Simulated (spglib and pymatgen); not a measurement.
Space group Fm-3m (No. 225); a = b = c = 9.4589 Å, α = β = γ = 90.00°

| atom | site | symmetry | x | y | z |
|---|---|---|---|---|---|
| Cs | 8c | -43m | 0.2500 | 0.2500 | 0.2500 |
| Cs | 4b | m-3m | 0.5000 | 0.5000 | 0.5000 |
| Fe | 4a | m-3m | 0.0000 | 0.0000 | 0.0000 |
| F | 24e | 4m.m | 0.0000 | 0.0000 | 0.2053 |

Task: List all atoms of the conventional cell.

Result: 40 atoms, in fractional coordinates:

```json
[
 {"atom": "Cs", "x": "0.2500", "y": "0.2500", "z": "0.2500"},
 {"atom": "Cs", "x": "0.2500", "y": "0.2500", "z": "0.7500"},
 {"atom": "Cs", "x": "0.2500", "y": "0.7500", "z": "0.2500"},
 {"atom": "Cs", "x": "0.2500", "y": "0.7500", "z": "0.7500"},
 {"atom": "Cs", "x": "0.7500", "y": "0.2500", "z": "0.2500"},
 {"atom": "Cs", "x": "0.7500", "y": "0.2500", "z": "0.7500"},
 {"atom": "Cs", "x": "0.7500", "y": "0.7500", "z": "0.2500"},
 {"atom": "Cs", "x": "0.7500", "y": "0.7500", "z": "0.7500"},
 {"atom": "Cs", "x": "0.0000", "y": "0.0000", "z": "0.5000"},
 {"atom": "Cs", "x": "0.0000", "y": "0.5000", "z": "0.0000"},
 {"atom": "Cs", "x": "0.5000", "y": "0.0000", "z": "0.0000"},
 {"atom": "Cs", "x": "0.5000", "y": "0.5000", "z": "0.5000"},
 {"atom": "Fe", "x": "0.0000", "y": "0.0000", "z": "0.0000"},
 {"atom": "Fe", "x": "0.0000", "y": "0.5000", "z": "0.5000"},
 {"atom": "Fe", "x": "0.5000", "y": "0.0000", "z": "0.5000"},
 {"atom": "Fe", "x": "0.5000", "y": "0.5000", "z": "0.0000"},
 {"atom": "F", "x": "0.0000", "y": "0.0000", "z": "0.2053"},
 {"atom": "F", "x": "0.0000", "y": "0.0000", "z": "0.7947"},
 {"atom": "F", "x": "0.0000", "y": "0.2053", "z": "0.0000"},
 {"atom": "F", "x": "0.0000", "y": "0.2947", "z": "0.5000"},
 {"atom": "F", "x": "0.0000", "y": "0.5000", "z": "0.2947"},
 {"atom": "F", "x": "0.0000", "y": "0.5000", "z": "0.7053"},
 {"atom": "F", "x": "0.0000", "y": "0.7053", "z": "0.5000"},
 {"atom": "F", "x": "0.0000", "y": "0.7947", "z": "0.0000"},
 {"atom": "F", "x": "0.2053", "y": "0.0000", "z": "0.0000"},
 {"atom": "F", "x": "0.2053", "y": "0.5000", "z": "0.5000"},
 {"atom": "F", "x": "0.2947", "y": "0.0000", "z": "0.5000"},
 {"atom": "F", "x": "0.2947", "y": "0.5000", "z": "0.0000"},
 {"atom": "F", "x": "0.5000", "y": "0.0000", "z": "0.2947"},
 {"atom": "F", "x": "0.5000", "y": "0.0000", "z": "0.7053"},
 {"atom": "F", "x": "0.5000", "y": "0.2053", "z": "0.5000"},
 {"atom": "F", "x": "0.5000", "y": "0.2947", "z": "0.0000"},
 {"atom": "F", "x": "0.5000", "y": "0.5000", "z": "0.2053"},
 {"atom": "F", "x": "0.5000", "y": "0.5000", "z": "0.7947"},
 {"atom": "F", "x": "0.5000", "y": "0.7053", "z": "0.0000"},
 {"atom": "F", "x": "0.5000", "y": "0.7947", "z": "0.5000"},
 {"atom": "F", "x": "0.7053", "y": "0.0000", "z": "0.5000"},
 {"atom": "F", "x": "0.7053", "y": "0.5000", "z": "0.0000"},
 {"atom": "F", "x": "0.7947", "y": "0.0000", "z": "0.0000"},
 {"atom": "F", "x": "0.7947", "y": "0.5000", "z": "0.5000"}
]
```

Coordinates from mp-1205629 of the Materials Project (computed, not measured). (spglib and pymatgen; tolerance 0.01 Å.)
